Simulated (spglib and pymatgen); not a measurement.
# CaHg$_{3}$ in Cmcm

```cif
data_Ca4Hg12
_chemical_formula_sum 'Ca4 Hg12'
_space_group_name_H-M_alt 'Cmcm'
_space_group_IT_number 63
_space_group_name_Hall '-C 2c 2'
_cell_length_a 6.53802
_cell_length_b 12.00856
_cell_length_c 5.21593
_cell_angle_alpha 90.000
_cell_angle_beta 90.000
_cell_angle_gamma 90.000
loop_
_atom_site_label
_atom_site_type_symbol
_atom_site_symmetry_multiplicity
_atom_site_Wyckoff_symbol
_atom_site_fract_x
_atom_site_fract_y
_atom_site_fract_z
_atom_site_occupancy
Ca1 Ca 4 c 0.00000 0.66691 0.25000 1
Hg1 Hg 8 g 0.25385 0.41851 0.25000 1
Hg2 Hg 4 c 0.00000 0.16567 0.25000 1
```

Problem. How many optical modes are there at Γ, of which symmetry, and which show in IR and Raman spectra?

Solution. Point group mmm, 8 atoms in the primitive cell, 24 modes. Γ = 4Ag + 4B1g + B2g + 3B3g + Au + 3B1u + 4B2u + 4B3u. Acoustic: B1u + B2u + B3u. IR active: 2B1u + 3B2u + 3B3u. Raman active: 4Ag + 4B1g + B2g + 3B3g. Silent: Au. (Labels as in phonopy's character tables, standard setting.)

Problem. State what symmetry allows for the dielectric, piezoelectric and elastic tensors.

Solution. 
| Item | Result |
|---|---|
| Point group | mmm |
| Centre of inversion | yes |
| Chiral (Sohncke) group | no |
| Spontaneous polarisation | forbidden |
| Dielectric tensor | 3 independent; non-zero ε11, ε22, ε33 |
| Piezoelectric tensor | all zero |
| Elastic tensor | 9 independent; non-zero C11, C12, C13, C22, C23, C33, C44, C55, C66 |

(Cartesian frame: a along x, b in the xy plane; Voigt indices.)

The structure is the DFT-relaxed one (GGA, GGA+U or r2SCAN) of Materials Project entry mp-1091387. Analysis: spglib and pymatgen, 0.01 Å.
